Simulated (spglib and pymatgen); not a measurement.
Space group Pnma (No. 62); a = 5.7373 Å, b = 7.7566 Å, c = 5.6029 Å, α = β = γ = 90.00°

```tsv
atom	site	symmetry	x	y	z
Mn	4b	-1	0.0000	0.0000	0.5000
Bi	4c	.m.	0.0446	0.2500	0.0065
O	4c	.m.	0.0348	0.7500	0.3959
O	8d	1	0.2887	0.0487	0.3250
```

**Question.** List the spots of the zero-order Laue zone for the beam along [1 -1 0].

**Answer.** one of each Friedel pair, out to 0.71 1/Å (kinematic intensities, thin crystal, no double diffraction; above 0.5 % of the strongest):

| hkl | g (1/Å) | d (Å) | I (%) |
|---|---|---|---|
| 111 | 0.281 | 3.561 | 5.2 |
| 1 1 -1 | 0.281 | 3.561 | 5.2 |
| 002 | 0.357 | 2.801 | 100 |
| 112 | 0.418 | 2.394 | 3.6 |
| 1 1 -2 | 0.418 | 2.394 | 3.6 |
| 220 | 0.434 | 2.306 | 30 |
| 221 | 0.469 | 2.133 | 1.6 |
| 2 2 -1 | 0.469 | 2.133 | 1.6 |
| 222 | 0.562 | 1.781 | 2.2 |
| 2 2 -2 | 0.562 | 1.781 | 2.2 |
| 113 | 0.578 | 1.731 | 3.7 |
| 1 1 -3 | 0.578 | 1.731 | 3.7 |
| 331 | 0.674 | 1.483 | 11 |
| 3 3 -1 | 0.674 | 1.483 | 11 |
| 004 | 0.714 | 1.401 | 24 |

Structure: Materials Project mp-1105271, relaxed with DFT. Analysis: spglib and pymatgen, 0.01 Å.
